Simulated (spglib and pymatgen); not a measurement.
Space group Pnma (No. 62); a = 5.948 Å, b = 3.923 Å, c = 6.980 Å, α = 90.00°, β = 90.00°, γ = 90.00°

```csv
atom,site,symmetry,x,y,z
Mo,4c,.m.,0.0331,0.2500,0.8364
P,4c,.m.,0.2482,0.2500,0.1146
Rh,4c,.m.,0.1367,0.2500,0.4269
```

Task: Describe the stacking of atomic layers parallel to (110) and the surface mesh of an ideal cut.

Result: Surface mesh 6.980 Å × 7.125 Å, angle 90.0°, area 49.73 Å². The stacking repeats (up to a lateral shift) every 3.275 Å. Layers (atoms within 0.1 Å grouped), per mesh:

```tsv
layer	height (Å)	atoms	gap to next (Å)
1	0.00	Rh	0.34
2	0.34	Mo	0.22
3	0.56	Mo	0.34
4	0.90	Rh	0.37
5	1.27	P2	0.37
6	1.64	Rh	0.34
7	1.98	Mo	0.22
8	2.19	Mo	0.34
9	2.53	Rh	0.37
10	2.90	P2	0.37
```

The structure is the DFT-relaxed one (GGA, GGA+U or r2SCAN) of Materials Project entry mp-1103150. By spglib and pymatgen, symprec 0.01 Å.
